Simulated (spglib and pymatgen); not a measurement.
Space group Fm-3m (No. 225); a = 12.0597 Å, b = 12.0597 Å, c = 12.0597 Å, α = 90.00°, β = 90.00°, γ = 90.00°

```json
[
 {"atom": "Yb", "site": "24e", "symmetry": "4m.m", "x": "0.0000", "y": "0.0000", "z": "0.2824"},
 {"atom": "Cu", "site": "4a", "symmetry": "m-3m", "x": "0.0000", "y": "0.0000", "z": "0.0000"},
 {"atom": "Cu", "site": "24d", "symmetry": "m.mm", "x": "0.0000", "y": "0.2500", "z": "0.2500"},
 {"atom": "Cu", "site": "32f", "symmetry": ".3m", "x": "0.1220", "y": "0.1220", "z": "0.1220"},
 {"atom": "Cu", "site": "32f", "symmetry": ".3m", "x": "0.3259", "y": "0.3259", "z": "0.3259"}
]
```

Which lines does a powder of this crystal give with neutron radiation (λ = 1.5401 Å)?

Simulated powder pattern, neutron, λ = 1.5401 Å (kinematic, ideal powder, no thermal factors, coherent scattering alone; the 30 strongest lines at most, above 1 %, up to 2θ = 90°):

```csv
2θ (°),I/Imax (%),hkl
25.56,3.6,(222)
29.60,4.4,(400)
32.32,5.3,(331)
33.18,4.1,(420)
36.46,15,(422)
38.76,43,(511)+(333)
42.35,100,(440)
44.39,16,(531)
45.05,10,(600)+(442)
47.64,12,(620)
49.51,11,(533)
52.51,2.5,(444)
54.26,9.0,(711)+(551)
58.74,6.8,(731)+(553)
61.44,11,(800)
63.02,14,(733)
63.54,2.6,(820)+(644)
65.61,20,(822)+(660)
67.14,12,(555)+(751)
69.66,6.8,(840)
71.14,15,(753)+(911)
71.64,3.7,(842)
75.05,16,(931)
77.46,49,(844)
78.89,30,(933)+(771)
79.36,7.2,(860)+(10 0 0)
82.68,20,(951)+(773)
83.15,6.0,(666)+(10 2 2)
86.43,5.5,(953)
86.90,4.7,(10 4 0)+(864)
```

Structure: Materials Project mp-1193632, relaxed with DFT. Analysis: spglib and pymatgen, 0.01 Å.
